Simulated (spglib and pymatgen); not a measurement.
An unreduced description of a crystal follows.

```cif
data_C2Ho6Pb2
_chemical_formula_sum 'C2 Ho6 Pb2'
_space_group_name_H-M_alt 'P 1'
_space_group_IT_number 1
_cell_length_a 6.87797
_cell_length_b 6.87797
_cell_length_c 6.87798
_cell_angle_alpha 90.000
_cell_angle_beta 60.000
_cell_angle_gamma 120.000
loop_
_space_group_symop_operation_xyz
  'x, y, z'
loop_
_atom_site_label
_atom_site_type_symbol
_atom_site_fract_x
_atom_site_fract_y
_atom_site_fract_z
_atom_site_occupancy
C1 C 0.92690 0.50251 0.96223 1
C2 C 0.92690 0.00251 0.46223 1
Ho1 Ho 0.42690 0.75251 0.71223 1
Ho2 Ho 0.92690 0.25251 0.71223 1
Ho3 Ho 0.92690 0.75251 0.21223 1
Ho4 Ho 0.92690 0.75251 0.71223 1
Ho5 Ho 0.42690 0.25251 0.21223 1
Ho6 Ho 0.92690 0.25251 0.21223 1
Pb1 Pb 0.42690 0.25251 0.71223 1
Pb2 Pb 0.42690 0.75251 0.21223 1
```

**Question.** Determine the space group and list the independent atoms.

**Answer.** Cubic, point group m-3m, Pearson symbol cP5, anti-perovskite structure; the primitive cell holds 5 atoms. Sites, in one of the equivalent choices of origin:

Space group Pm-3m (No. 221); a = 4.8635 Å, b = 4.8635 Å, c = 4.8635 Å, α = 90.00°, β = 90.00°, γ = 90.00°

```
atom  site  symmetry       x       y       z
----  ----  --------  ------  ------  ------
Ho      3d    4/mm.m  0.0000  0.0000  0.5000
Pb      1b      m-3m  0.5000  0.5000  0.5000
C       1a      m-3m  0.0000  0.0000  0.0000
```

Coordinates from mp-1206983 of the Materials Project (computed, not measured). By spglib and pymatgen, symprec 0.01 Å.
